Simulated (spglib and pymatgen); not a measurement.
Space group P-6 (No. 174); a = b = 7.009 Å, c = 3.676 Å, α = β = 90.00°, γ = 120.00°

```json
[
 {"atom": "Sc", "site": "1a", "symmetry": "-6..", "x": "0.0000", "y": "0.0000", "z": "0.0000"},
 {"atom": "P", "site": "1e", "symmetry": "-6..", "x": "0.6667", "y": "0.3333", "z": "0.0000"},
 {"atom": "P", "site": "3k", "symmetry": "m..", "x": "0.1914", "y": "0.3736", "z": "0.5000"},
 {"atom": "Rh", "site": "3j", "symmetry": "m..", "x": "0.0655", "y": "0.5474", "z": "0.0000"},
 {"atom": "Rh", "site": "3k", "symmetry": "m..", "x": "0.3860", "y": "0.1845", "z": "0.5000"}
]
```

Q: Expand the sites to the full conventional cell.

A: 11 atoms, in fractional coordinates:

```
atom       x       y       z
----  ------  ------  ------
Sc    0.0000  0.0000  0.0000
P     0.6667  0.3333  0.0000
P     0.1822  0.8086  0.5000
P     0.1914  0.3736  0.5000
P     0.6264  0.8178  0.5000
Rh    0.0655  0.5474  0.0000
Rh    0.4526  0.5181  0.0000
Rh    0.4819  0.9345  0.0000
Rh    0.3860  0.1845  0.5000
Rh    0.7985  0.6140  0.5000
Rh    0.8155  0.2015  0.5000
```

Coordinates from mp-1102147 of the Materials Project (computed, not measured). Worked out with spglib and pymatgen to 0.01 Å.
